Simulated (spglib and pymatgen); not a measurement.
Lu3Ir: a form to analyse

Space group Pnma (No. 62); a = 7.161 Å, b = 9.031 Å, c = 6.235 Å, α = β = γ = 90.00°

```csv
atom,site,symmetry,x,y,z
Lu,8d,1,0.1767,0.0622,0.1710
Lu,4c,.m.,0.0350,0.2500,0.6323
Ir,4c,.m.,0.3825,0.2500,0.4545
```

Task: Which lines does a powder of this crystal give with Co Kα radiation (λ = 1.79026 Å)?

Result: Simulated powder pattern, Co Kα, λ = 1.79026 Å (kinematic, ideal powder, no thermal factors, no anomalous dispersion; the 30 strongest lines at most, above 1 %, up to 2θ = 90°):

| 2θ (°) | I/Imax (%) | hkl |
|---|---|---|
| 21.95 | 20 | (101) |
| 22.87 | 14 | (020) |
| 24.79 | 28 | (111) |
| 33.51 | 15 | (201) |
| 35.50 | 47 | (211) |
| 36.50 | 35 | (102) |
| 37.21 | 66 | (220) |
| 38.35 | 100 | (112) |
| 38.56 | 73 | (031) |
| 40.84 | 38 | (022) |
| 40.96 | 77 | (221) |
| 41.35 | 77 | (131) |
| 43.51 | 39 | (122) |
| 45.72 | 49 | (230) |
| 46.33 | 35 | (212) |
| 46.72 | 23 | (040) |
| 47.35 | 44 | (301) |
| 48.86 | 31 | (311) |
| 58.72 | 40 | (123) |
| 62.69 | 24 | (401) |
| 65.11 | 15 | (133) |
| 67.85 | 27 | (332) |
| 69.65 | 16 | (303) |
| 69.97 | 17 | (251) |
| 71.14 | 17 | (430) |
| 71.78 | 27 | (152) |
| 71.99 | 17 | (104) |
| 72.98 | 18 | (060) |
| 77.36 | 16 | (252) |
| 83.88 | 16 | (153) |

The structure is the DFT-relaxed one (GGA, GGA+U or r2SCAN) of Materials Project entry mp-1189562. By spglib and pymatgen, symprec 0.01 Å.
